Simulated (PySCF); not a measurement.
Gas-phase reaction: 2 HF + 6 FO = 4 F2O + H2O2

Computed with PySCF and rigid-rotor harmonic-oscillator thermochemistry at 1 bar. The comparison is the NASA 1993 polynomial table, which mixes measured and estimated data. S°(298 K) at PBE0/def2-TZVP differs from the NASA 1993 table for H2O2 (-8 J/mol/K); whether the harmonic model or the table's entry is off was not settled. † marks an energy on the PBE0/def2-TZVP geometry and frequencies; other levels use their own. MP2 freezes the core. Open shells (unrestricted): FO (multiplicity 2, electronic degeneracy 4); the rest are closed-shell singlets. Spin-orbit splitting is ignored; it lowers the true energy and changes the entropy of FO. No R ln 2 is added for the mirror-image form of H2O2. MP2 isn't extrapolated to the basis-set limit; its ΔH°(298 K) is -167.5 kJ in def2-SVP and -236.5 kJ in def2-TZVPP. The harmonic model lacks anharmonicity and excited electronic states, which grow with temperature; levels with a mode under 35 cm⁻¹ are left out. Internal rotation in H2O2 is treated as a harmonic vibration of one conformer, which makes the entropy rough. The table's entry may be an old estimate for FO, F2O (not checked at source).

```
level              ΔH°(298 K), kJ  minus table  ΔG°(1800 K), kJ
-----------------  --------------  -----------  ---------------
table                      -145.8            -            626.6
BLYP/def2-TZVP†            -165.2        -19.4            633.3
HF/def2-TZVP†               522.6        668.4           1321.1
MP2/def2-SVP†              -167.5        -21.7            630.9
MP2/def2-TZVPP†            -236.5        -90.7            562.0
PBE/def2-SVP               -260.8       -115.0            516.7
PBE/def2-TZVP†             -226.5        -80.7            571.9
PBE0/def2-TZVP             -113.3         32.5            685.1
r2SCAN/def2-TZVP†          -146.0         -0.2            652.5
LDA/def2-TZVP†             -449.2       -303.4            349.3
```
